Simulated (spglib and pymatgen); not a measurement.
Film: PrSnPt, P-62m (No. 189), a = b = 7.6455 Å, c = 4.1581 Å, α = β = 90.00°, γ = 120.00°.

Substrate: ZnO, P6₃mc (No. 186), a = b = 3.2373 Å, c = 5.2221 Å, α = β = 90.00°, γ = 120.00°; face (100).

### Question
Find a small coincidence cell for low-index faces of PrSnPt on ZnO (100), and its misfit.

### Answer
Several could match; the one computed here: lattice matching after Zur and McGill, cells up to 250 Å², about 3 % in length and 1 % in angle, strain as put on the film; geometry alone, chemistry at the interface ignored.

```
film face  film meshes  substrate meshes  area (Å²)  side 1 (Å)  side 2 (Å)  angle (°)  strain 1 (%)  strain 2 (%)
---------  -----------  ----------------  ---------  ----------  ----------  ---------  ------------  ------------
(001)                4                12      202.9       12.95       15.67       90.0          -2.2          +2.5
(100)             none                 –          –           –           –          –             –             –
(110)             none                 –          –           –           –          –             –             –
(101)                3                11      186.0       13.96       14.26       69.0          +0.6          +2.8
```

ZnO: Structure: Materials Project mp-2133, relaxed with DFT.

Coordinates from mp-20390 of the Materials Project (computed, not measured). Worked out with spglib and pymatgen to 0.01 Å.
